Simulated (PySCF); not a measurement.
Gas-phase reaction: 2 TiCl₄.NH₃ ⇌ 2 TiCl₃NH₂ + 2 Cl + H₂

Method: PySCF energies plus ideal-gas RRHO corrections (1 bar). † marks an energy on the PBE0/def2-TZVP geometry and frequencies. CCSD(T) freezes the core. Open shells (unrestricted): Cl (multiplicity 2); the rest are closed-shell singlets. Spin-orbit splitting is ignored; it lowers the true energy and changes the entropy of Cl. Adducts (TiCl₄.NH₃) have no counterpoise correction, and HF, PBE, BLYP, B3LYP and PBE0 lack dispersion. TiCl₄.NH₃, TiCl₃NH₂: computed as isolated molecules; such fragments, hydroxides, amides, oligomers or adducts are transient or little studied in the gas. CCSD(T) isn't extrapolated to the basis-set limit. Warning, large T1 diagnostic: TiCl₃NH₂, TiCl₄.NH₃ (CCSD(T)/def2-SVP†).

PBE0/def2-QZVP† gives ΔH°(298 K) = 668 kJ.

Task: What do LDA/def2-TZVP†, r2SCAN/def2-TZVP†, CCSD(T)/def2-SVP† give?

Result: LDA/def2-TZVP†: 822 kJ; r2SCAN/def2-TZVP†: 686 kJ; CCSD(T)/def2-SVP†: 653 kJ. For scale, ΔH°(298 K) is 668 kJ at this level, 679 kJ at ωB97M-V/def2-TZVP†, and runs from 479 to 822 kJ over the 17 levels computed.
